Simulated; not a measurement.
**Photoemission of the MXene Zr3N2**

What would XPS and angle-resolved spectra of the MXene Zr3N2 look like?

Main program and level: unnamed code; DFT, PBEsol, plane-wave PAW, default files, scalar-relativistic, in the first sound run; inputs show where later runs differ.

Most raw output is cut from this account.

## Step 1: Set-up

The cell holds 5 atoms: 3 Zr and 2 N. Cell: a = 3.300 Å, b = 3.300 Å, c = 19.800 Å, α = 90.0°, β = 90.0°, γ = 120.0°. It derives from Zr3N2. How the cell was made: MXene sheet; termination: bare; lattice typed at the start. Regions: L1, 1 atom (1 Zr); L2, 1 atom (1 N); L3, 1 atom (1 Zr); in, 1 atom (1 N); rest, 1 atom (1 Zr). Vacuum lies along c.

## Step 2: Relaxation

The cut or typed positions aren't at rest, and spectra shift with geometry, so the relaxation comes first.

File input.yaml:

```yaml
crystal:
  lattice:
    - [3.3, 0.0, 0.0]
    - [-1.65, 2.8578838325, 0.0]
    - [0.0, 0.0, 19.8]
  atoms:
    - { symbol: Zr, position: [0.333333333, 0.666666667, 0.621212121] }
    - { symbol: "N", position: [0.0, 0.0, 0.560606061] }
    - { symbol: Zr, position: [0.666666667, 0.333333333, 0.5] }
    - { symbol: "N", position: [0.333333333, 0.666666667, 0.439393939] }
    - { symbol: Zr, position: [0.0, 0.0, 0.378787879] }
kpoints:
  mp_grid: { grid: [12, 12, 1] }
scf:
  occupations: { method: fermi_dirac, width: 0.05 }
  n_extra_bands: 8
hamiltonian:
  xc: pbesol
  pseudopotentials: { kind: paw }
output:
  forces: true
  write_potential: true
  volumetric_format: []
relax:
  f_tol: 0.03
  max_steps: 45
  cell: { fix: [c, alpha, beta] }
```

Started as:

```
$ dft run input.yaml --threads 4 --pin off --max-ram 6144MiB --backend cpu --events-out ev --progress --plain --runs-dir out
```

It took 17 s on 4 threads of Arm Neoverse V1, shared host; peak memory 0.56 GiB.

Step by step:

| step | energy less that of the first step (eV) | largest force component (eV/Å) | pressure (GPa) | volume (Å³) |
| --- | --- | --- | --- | --- |
| 1 | 0.0000 | 1.3063 | -0.37 | 186.73 |
| 2 | -0.3078 | 0.5667 | -0.93 | 176.04 |
| 3 | -0.3437 | 0.5358 | -0.04 | 173.11 |
| 4 | -0.3601 | 0.1962 | 1.07 | 168.10 |
| 5 | -0.3764 | 0.1065 | 0.17 | 171.78 |
| 6 | -0.3778 | 0.0326 | -0.02 | 171.45 |
| 7 | -0.3779 | 0.0038 | 0.01 | 171.43 |
| 8* | -0.3716 | 0.0035 | -0.05 | 171.43 |
| 9 | -0.3717 | 0.0004 | 0.00 | 171.30 |
| 10* | -0.3717 | 0.0004 | 0.00 | 171.30 |

Relaxation steps marked * repeat the geometry before them on a plane-wave basis chosen anew for their cell, so energy and pressure can jump there.

Forces are held to the 12 operations that the run works with; a distortion that breaks them can't arise in this run.

| cell as run | before | after | change |
| --- | --- | --- | --- |
| a (Å) | 3.300 | 3.161 | -4.2 % |
| b (Å) | 3.300 | 3.161 | -4.2 % |

The atoms that moved most (Å, along periodic axes as changes of fractional coordinates times the final cell, across vacuum about the mean position):

| atom | dx | dy | dz | length |
| --- | --- | --- | --- | --- |
| Zr5 | 0.000 | 0.000 | -0.238 | 0.238 |
| Zr1 | 0.000 | 0.000 | 0.238 | 0.238 |
| N4 | 0.000 | 0.000 | -0.115 | 0.115 |
| N2 | 0.000 | 0.000 | 0.115 | 0.115 |

The relaxed structure:

```cif
data_structure
_symmetry_space_group_name_H-M 'P 1'
_symmetry_Int_Tables_number 1
_cell_length_a 3.1606
_cell_length_b 3.1606
_cell_length_c 19.8000
_cell_angle_alpha 90.000
_cell_angle_beta 90.000
_cell_angle_gamma 120.000
_cell_volume 171.30
loop_
_atom_site_label
_atom_site_type_symbol
_atom_site_fract_x
_atom_site_fract_y
_atom_site_fract_z
_atom_site_occupancy
Zr1 Zr 0.33333 0.66667 0.63326 1
N2 N 0.00000 0.00000 0.56641 1
Zr3 Zr 0.66667 0.33333 0.50000 1
N4 N 0.33333 0.66667 0.43359 1
Zr5 Zr 0.00000 0.00000 0.36674 1
```

This step gave:

```yaml
free_energy: -13148.3301 eV
energy_at_zero_smearing: -13148.3061 eV
smearing_term_ts: 0.04799 eV
fermi_energy: 4.222 eV
symmetry_operations: 12
pressure: -0.002570 GPa
work_function_upper_face: 4.508 eV
work_function_lower_face: 4.508 eV
```

The relaxation ends with a largest force component of 3.7e-4 eV/Å.

## Step 3: Layer-resolved bands, DOS and potential

The main run: bands along the zone's path, each state's share in the top and middle regions, the DOS and the planar potential.

File input.yaml:

```yaml
crystal:
  lattice:
    - [3.1606429408, 0.0, 0.0]
    - [-1.5803214704, 2.737197079, 0.0]
    - [0.0, 0.0, 19.8]
  atoms:
    - { symbol: Zr, position: [0.3333333333, 0.6666666667, 0.6332563419] }
    - { symbol: "N", position: [0.0, 0.0, 0.566414478] }
    - { symbol: Zr, position: [0.6666666667, 0.3333333333, 0.5] }
    - { symbol: "N", position: [0.3333333333, 0.6666666667, 0.433585522] }
    - { symbol: Zr, position: [0.0, 0.0, 0.3667436581] }
kpoints:
  mp_grid: { grid: [12, 12, 1] }
scf:
  occupations: { method: fermi_dirac, width: 0.05 }
  n_extra_bands: 8
hamiltonian:
  xc: pbesol
  pseudopotentials: { kind: paw }
output:
  forces: true
  write_potential: true
  volumetric_format: []
  efg: { contact_densities: true }
  dos:
    projected: true
    de: 0.05
    e_range: [-30, 12]
    method: { smearing: { sigma: 0.15, scheme: gaussian } }
  eigenstates:
    kpoints:
      - [0.33333333, 0.33333333, 0.0]
      - [0.31666667, 0.31666667, 0.0]
      - [0.3, 0.3, 0.0]
      - [0.28333333, 0.28333333, 0.0]
      - [0.26666667, 0.26666667, 0.0]
      - [0.25, 0.25, 0.0]
      # [... 40 more points ...]
      - [0.36666667, 0.26666667, 0.0]
      - [0.35, 0.3, 0.0]
    e_range: [-8.0, 4.0]
    unfold:
      supercell_matrix: [[1, 0, 0], [0, 1, 0], [0, 0, 1]]
      layers:
        axis: 3
        edges: [0.176768, 0.424242, 0.469697, 0.530303, 0.575758, 0.823232]
```

It took 6.1 s on 4 threads; peak memory 0.6 GiB.

Numbers from this step:

- zero of energy: Fermi level
- share of occupied states in no projected shell: 0.0056 of the occupied states in the window
- DOS at the Fermi level: 5.617 states/eV/cell
- work function, upper face: 4.509 eV
- work function, lower face: 4.509 eV

A(k,E), total over k along the path and E. Zero: Fermi level.

Ten even steps from '0' (0.0 eV⁻¹) to '9' (6.1 eV⁻¹), each cell a mean:
```
643320024124843321222233334666
023112005733133355532000000000
000123541243133323100000000000
000000023334743441000266665200
975433213434243323325400001479
456333354332323201474333333234
002564431233333455200000000120
000003335433223320000000000100
000000000000100003100000002000
000000000000000000120000021000
000000000000000000002221310000
000000000000000000000012000000
000000000025553210000111000000
000000223341013223332222310000
124444566630003533332333354331
874455211335653365456432235778
468865332134443102311367766554
310012543210000232232110000123
333333122000000023320000000123
000000000220002210012210123100
000000000002321000000023200000
000000000000000000000000000000
```
Columns: k along the path (Å⁻¹) from 0 to 3.14; rows upwards: E (eV) from -7.7 to 2.03.

A(k,E), top over k along the path and E. Zero: Fermi level.

Ten even steps from '_' (0.00 eV⁻¹) to '@' (2.82 eV⁻¹), each cell a mean:
```
--::::::::____..--..::--**==::--::....::::..::::..::::==----
__........::____==++::--..----::======--..__________________
______..::::==--__..--::__::::::..::..______________________
______________::::::..::==::::::--________::**##****++::____
@@##++==----::..::--::::..::--::::::::::++==________..++##@@
==++++--------++--::::::::::::..__..==##==::::::::::--::--==
____::====----::..::::----------++++::________________....__
__________::::--==--::::..::::::::____________________..____
________________________..________....______________..______
____________________________________....__________..________
________________________________________......__..__________
______________________________________________..____________
____________________..::::::..______________________________
____________........::______..............______..__________
__..::::::::::------::______..::....::............::::....__
==--::..::::..____....::::::....::....::::::..__....::----==
..::----::::....____..........____....____..::----::::......
____________::......____________..........__________________
............__....______________......__________________....
__________________....______....________..__________..______
______________________......__________________..____________
____________________________________________________________
```
Columns: k along the path (Å⁻¹) from 0 to 3.14; rows upwards: E (eV) from -7.7 to 2.03.

A(k,E), middle over k along the path and E. Zero: Fermi level.

Ten even steps from '_' (0.00 eV⁻¹) to '@' (1.20 eV⁻¹), each cell a mean:
```
%%++::....____::==____..--........::--....::::::::::--++**##
__::::..__..____--++....____....--==::....__________________
______......::::__..--::..::::==--..________________________
______________....::==**@@##**::..__________________________
....____________..::::==--++::..__________________________..
__..::..______....::--......--::____________________________
____..::--::::..__....______..::::..____________________..__
__________::----==--::......::::::____________________..____
________________________________..--::______________::______
____________________________________::--__________::..______
________________________________________----::..--..________
____________________________________________..::____________
____________________________________________________________
______________......______________......________..__________
....::::::::::--::::..______..::..........::::::::----::::..
%%##----==--..__..::::--==--::::------====::........--++**##
--==****++++--::....::==--==--..__..::....::====++++++------
::..____..::++==--::__________::--::::::::....__________....
__............----..____________::==--::______________....__
__________________==--..____::==::____..::::______..::______
____________________..--==--..______________..::..__________
____________________________________________________________
```
Columns: k along the path (Å⁻¹) from 0 to 3.14; rows upwards: E (eV) from -7.7 to 2.03.

Peaks of A(k,E) at the labelled points: for each region the eleven nearest the zero at most, each over 6 % of that point's highest, and the highest may be left out; weight and spread sum the levels within three half widths or 0.3 eV, so near peaks share levels. Peaks of the spectral function, the first 40 of 70 rows:

| point | weight on | E (eV) | A (1/eV) | weight near the peak | rms spread of levels (eV) |
| --- | --- | --- | --- | --- | --- |
| K | total | -6.04 | 6.456 | 1 | 0 |
| K | total | -5.5 | 12.79 | 2 | 0 |
| K | total | -4.74 | 18.63 | 3 | 0.009 |
| K | total | -0.26 | 7.175 | 4 | 0.123 |
| K | total | -0.08 | 8.735 | 4 | 0.123 |
| K | total | 0.04 | 13.89 | 3 | 0.055 |
| K | total | 1.88 | 12.56 | 2 | 0 |
| K | top | -6.04 | 1.309 | 0.204 | 0 |
| K | top | -5.5 | 1.651 | 0.256 | 0 |
| K | top | -4.74 | 4.291 | 0.692 | 0.009 |
| K | top | -0.26 | 3.29 | 1.858 | 0.122 |
| K | top | -0.08 | 4.209 | 1.858 | 0.122 |
| K | top | 0.04 | 6.343 | 1.401 | 0.056 |
| K | top | 1.88 | 2.909 | 0.462 | 0 |
| K | middle | -6.04 | 0.339 | 0.051 | 0 |
| K | middle | -5.5 | 1.693 | 0.265 | 0 |
| K | middle | -4.74 | 3.36 | 0.536 | 0.005 |
| K | middle | 0.04 | 0.649 | 0.102 | 0.014 |
| K | middle | 1.88 | 3.309 | 0.529 | 0 |
| Γ | total | -7 | 6.367 | 1 | 0 |
| Γ | total | -5.06 | 15.03 | 3 | 0.032 |
| Γ | total | -3.58 | 12.75 | 2 | 0 |
| Γ | total | -1.48 | 6.382 | 1 | 0 |
| Γ | total | -0.76 | 6.455 | 1 | 0 |
| Γ | total | -0.26 | 6.55 | 1 | 0 |
| Γ | total | 0.38 | 12.9 | 3 | 0.105 |
| Γ | total | 0.6 | 6.917 | 3 | 0.105 |
| Γ | total | 1.78 | 13.3 | 3 | 0.108 |
| Γ | total | 2.02 | 8.829 | 5 | 0.157 |
| Γ | top | -7 | 1.584 | 0.249 | 0 |
| Γ | top | -5 | 2.677 | 0.591 | 0.034 |
| Γ | top | -3.58 | 2.843 | 0.446 | 0 |
| Γ | top | -1.48 | 2.56 | 0.402 | 0 |
| Γ | top | -0.76 | 2.988 | 0.466 | 0 |
| Γ | top | -0.26 | 2.411 | 0.369 | 0 |
| Γ | top | 0.38 | 3.08 | 0.816 | 0.11 |
| Γ | top | 0.6 | 2.321 | 0.816 | 0.11 |
| Γ | top | 1.78 | 5.867 | 1.169 | 0.097 |
| Γ | top | 2.02 | 2.465 | 1.691 | 0.158 |
| Γ | middle | -7 | 1.791 | 0.282 | 0 |

The DOS has structure finer than the step of the table below, so its rows give means over 1 eV, whole bins alone (the curve runs from -29.8 to 1.77 eV). Peaks (eV: height): total -26.9: 22.4, -14.5: 4.62, -5.1: 6.93, 0.0: 5.74; Zr 4d -5.1: 2.18, -2.3: 0.959, -1.4: 1.41, 0.0: 4.52; N 2p -6.2: 1.69, -5.0: 4.34, -4.5: 4.01; Zr 5s -15.0: 0.370, -5.5: 0.469, -1.3: 0.498, -0.5: 0.956; Zr 5p* -14.5: 0.299, -6.2: 0.0622, -4.5: 0.240, 0.4: 0.359.

* holds the states left over by the projection beside any projected weight of its own. The DOS by E, zero at the Fermi level; means over each step; values in states/eV/cell:

| E (eV) | total | Zr 4d | N 2p | Zr 5s | Zr 5p* | N 2s | Zr 4p |
| --- | --- | --- | --- | --- | --- | --- | --- |
| -29 | 0 | 0 | 0 | 0 | 0 | 0 | 0 |
| -28 | 3.00 | 0.0472 | 0.0585 | 0.0433 | 0 | 0.0808 | 2.77 |
| -27 | 14.4 | 0.106 | 0.170 | 0.0689 | 0 | 0.0380 | 14.0 |
| -26 | 0.605 | 0.00142 | 0.00250 | 4.4e-4 | 0 | 7.2e-5 | 0.600 |
| -25 | 0 | 0 | 0 | 0 | 0 | 0 | 0 |
| -24 | 0 | 0 | 0 | 0 | 0 | 0 | 0 |
| -23 | 0 | 0 | 0 | 0 | 0 | 0 | 0 |
| -22 | 0 | 0 | 0 | 0 | 0 | 0 | 0 |
| -21 | 0 | 0 | 0 | 0 | 0 | 0 | 0 |
| -20 | 0 | 0 | 0 | 0 | 0 | 0 | 0 |
| -19 | 0 | 0 | 0 | 0 | 0 | 0 | 0 |
| -18 | 0 | 0 | 0 | 0 | 0 | 0 | 0 |
| -17 | 0 | 0 | 0 | 0 | 0 | 0 | 0 |
| -16 | 0.0744 | 0.00143 | 1.5e-4 | 0.0283 | 0.00297 | 0.0415 | 0 |
| -15 | 2.88 | 0.530 | 0.00347 | 0.271 | 0.148 | 1.92 | 0 |
| -14 | 1.05 | 0.135 | 0.00100 | 0.0586 | 0.0673 | 0.780 | 0 |
| -13 | 0 | 0 | 0 | 0 | 0 | 0 | 0 |
| -12 | 0 | 0 | 0 | 0 | 0 | 0 | 0 |
| -11 | 0 | 0 | 0 | 0 | 0 | 0 | 0 |
| -10 | 0 | 0 | 0 | 0 | 0 | 0 | 0 |
| -9 | 0 | 0 | 0 | 0 | 0 | 0 | 0 |
| -8 | 0 | 0 | 0 | 0 | 0 | 0 | 0 |
| -7 | 0.749 | 0.247 | 0.387 | 0.0981 | 0.0128 | 0.00400 | 0 |
| -6 | 2.33 | 0.658 | 1.36 | 0.244 | 0.0559 | 0.0145 | 0 |
| -5 | 5.99 | 1.82 | 3.78 | 0.180 | 0.185 | 0.0269 | 0 |
| -4 | 2.90 | 0.796 | 1.96 | 0.0331 | 0.0932 | 0.0180 | 0 |
| -3 | 0.221 | 0.192 | 0.0246 | 0.00214 | 0.00224 | 1.6e-4 | 0 |
| -2 | 0.943 | 0.822 | 0.0525 | 0.0507 | 0.0138 | 0.00401 | 0 |
| -1 | 2.22 | 1.40 | 0.144 | 0.554 | 0.0863 | 0.0330 | 0 |
| 0 | 4.66 | 3.57 | 0.307 | 0.496 | 0.248 | 0.0403 | 0 |
| 1 | 2.24 | 1.71 | 0.267 | 0.141 | 0.0978 | 0.0265 | 0 |

Sums over each group's atoms; a table of it gives point samples, which can step over narrow peaks. Table of DOS of the group by E, zero at the Fermi level; 7 of 13 lines; values in states/eV:

| E (eV) | layer 2: N 2p | inner group: N 2p | layer 1: Zr 4d | other layers: Zr 4d | layer 3: Zr 4d | layer 1: Zr 5s | other layers: Zr 5s |
| --- | --- | --- | --- | --- | --- | --- | --- |
| -29 | 0 | 0 | 0 | 0 | 0 | 0 | 0 |
| -28 | 0.0148 | 0.0148 | 0.00779 | 0.00779 | 0.0105 | 0.00509 | 0.00509 |
| -27 | 0.123 | 0.123 | 0.0421 | 0.0421 | 0.0562 | 0.0322 | 0.0322 |
| -26 | 9.2e-6 | 9.2e-6 | 2.5e-6 | 2.5e-6 | 1.3e-6 | 8.0e-7 | 8.0e-7 |
| -25 | 0 | 0 | 0 | 0 | 0 | 0 | 0 |
| -24 | 0 | 0 | 0 | 0 | 0 | 0 | 0 |
| -23 | 0 | 0 | 0 | 0 | 0 | 0 | 0 |
| -22 | 0 | 0 | 0 | 0 | 0 | 0 | 0 |
| -21 | 0 | 0 | 0 | 0 | 0 | 0 | 0 |
| -20 | 0 | 0 | 0 | 0 | 0 | 0 | 0 |
| -19 | 0 | 0 | 0 | 0 | 0 | 0 | 0 |
| -18 | 0 | 0 | 0 | 0 | 0 | 0 | 0 |
| -17 | 0 | 0 | 0 | 0 | 0 | 0 | 0 |
| -16 | 0 | 0 | 0 | 0 | 0 | 3.7e-5 | 3.7e-5 |
| -15 | 0.00221 | 0.00221 | 0.152 | 0.152 | 0.501 | 0.0620 | 0.0620 |
| -14 | 6.3e-5 | 6.3e-5 | 0.00998 | 0.00998 | 0.00270 | 0.00207 | 0.00207 |
| -13 | 0 | 0 | 0 | 0 | 0 | 0 | 0 |
| -12 | 0 | 0 | 0 | 0 | 0 | 0 | 0 |
| -11 | 0 | 0 | 0 | 0 | 0 | 0 | 0 |
| -10 | 0 | 0 | 0 | 0 | 0 | 0 | 0 |
| -9 | 0 | 0 | 0 | 0 | 0 | 0 | 0 |
| -8 | 0 | 0 | 0 | 0 | 0 | 0 | 0 |
| -7 | 0.153 | 0.153 | 0.0382 | 0.0382 | 0.131 | 0.0185 | 0.0185 |
| -6 | 0.335 | 0.335 | 0.0963 | 0.0963 | 0.138 | 0.0152 | 0.0152 |
| -5 | 2.11 | 2.11 | 0.479 | 0.479 | 1.08 | 0.0594 | 0.0594 |
| -4 | 0.885 | 0.885 | 0.260 | 0.260 | 0.171 | 0.00965 | 0.00965 |
| -3 | 2.8e-4 | 2.8e-4 | 0.0301 | 0.0301 | 0.0508 | 4.3e-4 | 4.3e-4 |
| -2 | 0.0115 | 0.0115 | 0.156 | 0.156 | 0.213 | 0.0141 | 0.0141 |
| -1 | 0.0575 | 0.0575 | 0.296 | 0.296 | 0.248 | 0.261 | 0.261 |
| 0 | 0.144 | 0.144 | 2.00 | 2.00 | 0.257 | 0.279 | 0.279 |
| 1 | 0.135 | 0.135 | 0.603 | 0.603 | 0.405 | 0.0800 | 0.0800 |

Simulated valence spectra by photon energy, shown to 13 eV, since a deeper line would dwarf them at some energies; the 100 % can be that line's tail at the edge; this run's widths, added to any smearing of the DOS itself: Gaussian 0.45 eV, Lorentzian 0.05 eV plus 0.08 an eV of depth. Table of intensity by binding energy, zero at the Fermi level; values in % of the maximum within 13 eV:

| binding energy (eV) | 100 eV | 1486.7 eV | 5950 eV |
| --- | --- | --- | --- |
| -1.0 | 0.961 | 2.03 | 3.53 |
| -0.5 | 1.85 | 4.46 | 5.88 |
| 0.0 | 21.5 | 62.6 | 59.0 |
| 0.5 | 33.0 | 89.3 | 95.9 |
| 1.0 | 14.8 | 39.2 | 53.0 |
| 1.5 | 11.3 | 32.5 | 36.5 |
| 2.0 | 8.06 | 22.1 | 19.9 |
| 2.5 | 7.78 | 17.6 | 15.3 |
| 3.0 | 8.34 | 9.39 | 9.49 |
| 3.5 | 23.3 | 11.6 | 11.3 |
| 4.0 | 58.0 | 26.5 | 22.8 |
| 4.5 | 92.2 | 44.3 | 37.6 |
| 5.0 | 99.2 | 49.5 | 44.1 |
| 5.5 | 74.7 | 38.5 | 39.9 |
| 6.0 | 41.7 | 23.4 | 28.4 |
| 6.5 | 30.3 | 19.1 | 24.7 |
| 7.0 | 15.6 | 11.1 | 15.6 |
| 7.5 | 6.50 | 5.61 | 9.22 |
| 8.0 | 3.72 | 4.04 | 7.54 |
| 8.5 | 2.74 | 3.59 | 7.22 |
| 9.0 | 2.30 | 3.48 | 7.30 |
| 9.5 | 2.11 | 3.54 | 7.60 |
| 10.0 | 2.09 | 3.70 | 8.04 |
| 10.5 | 2.19 | 3.97 | 8.64 |
| 11.0 | 2.45 | 4.37 | 9.43 |
| 11.5 | 2.90 | 4.95 | 10.5 |
| 12.0 | 3.69 | 5.83 | 12.0 |
| 12.5 | 5.11 | 7.25 | 14.2 |

Maxima picked by a test of local sharpness, so broad peaks and shoulders can be missing; peaks within 0.45 eV of a curve's cut are left out. Valence peaks, by row:

| photon energy (eV) | binding energy (eV) | height (% of the maximum within 13 eV) | main shell | its share (%) |
| --- | --- | --- | --- | --- |
| 100 | 27 | 65.12 | Zr 4p | 95.18 |
| 100 | 14.7 | 46.08 | N 2s | 93.98 |
| 100 | 4.9 | 100 | N 2p | 89.59 |
| 100 | 0.35 | 36.17 | Zr 4d | 59.2 |
| 1487 | 27 | 514.3 | Zr 4p | 99.56 |
| 1487 | 14.75 | 44.22 | N 2s | 68.46 |
| 1487 | 4.95 | 49.58 | Zr 4d | 82.52 |
| 1487 | 1.4 | 33 | Zr 4d | 83.32 |
| 1487 | 0.3 | 100 | Zr 4d | 90.64 |
| 5950 | 27 | 1365 | Zr 4p | 99.75 |
| 5950 | 14.75 | 67.94 | N 2s | 62.16 |
| 5950 | 5.15 | 44.64 | Zr 4d | 59.25 |
| 5950 | 0.35 | 100 | Zr 4d | 59.37 |

[end of part 1 of 2]

[Logs are printed without paths, hosts, clocks, repeated set-up lines and the standing remarks that a program may print on its own settings, such as how far it seeks lower states.]

[Hosts, paths, dates, database ids (printed as entryN), source tags and the programs' standing remarks are cut or masked in the printed files.]

[Maps of the electrostatic potential energy from the program leave out the sawtooth potential of an applied field or a dipole correction, so their vacuum need not be flat; work functions include it.]
